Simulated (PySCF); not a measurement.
Gas-phase reaction: 3 IBr + BBr3 = BI3 + 3 Br2

Energies from PySCF, thermal terms from the rigid-rotor harmonic-oscillator model, ideal gas at 1 bar. † marks an energy on the PBE0/def2-TZVP geometry and frequencies; other levels use their own. MP2 freezes the core. All species are closed-shell singlets. B3LYP is the form with VWN-RPA correlation. I: scalar-relativistic def2 core potential, no spin-orbit coupling. Br: all electrons, no relativistic terms. MP2 isn't extrapolated to the basis-set limit; its ΔH°(298 K) is 203.6 kJ in def2-SVP and 178.1 kJ in def2-TZVPP. The harmonic model lacks anharmonicity and excited electronic states, which grow with temperature; levels with a mode under 35 cm⁻¹ are left out. Soft modes under 120 cm⁻¹ make the harmonic entropy rough for BI3.

ΔH° and ΔS° at 298 K: B3LYP/def2-TZVP† 196 kJ, -15 J/K; BLYP/def2-TZVP† 188 kJ, -15 J/K; HF/def2-TZVP† 218 kJ, -15 J/K; MP2/def2-TZVPP† 178 kJ, -15 J/K; PBE/def2-TZVP† 182 kJ, -15 J/K; PBE0/def2-TZVP 191 kJ, -15 J/K.

Question: With the heat capacities included, give log10 K (1 bar) at 500, 600, 1000, 1200, 2500 K from B3LYP/def2-TZVP†, BLYP/def2-TZVP†, HF/def2-TZVP†, MP2/def2-TZVPP†, PBE/def2-TZVP†, PBE0/def2-TZVP.

Answer: 
```
T (K)  B3LYP/def2-TZVP†  BLYP/def2-TZVP†  HF/def2-TZVP†  MP2/def2-TZVPP†  PBE/def2-TZVP†  PBE0/def2-TZVP
-----  ----------------  ---------------  -------------  ---------------  --------------  --------------
500               -21.2            -20.4          -23.5            -19.4           -19.7           -20.7
600               -17.8            -17.1          -19.7            -16.3           -16.6           -17.4
1000              -10.9            -10.5          -12.1            -10.0           -10.2           -10.7
1200               -9.2             -8.9          -10.2             -8.5            -8.6            -9.0
2500               -4.8             -4.6           -5.2             -4.4            -4.5            -4.7
```
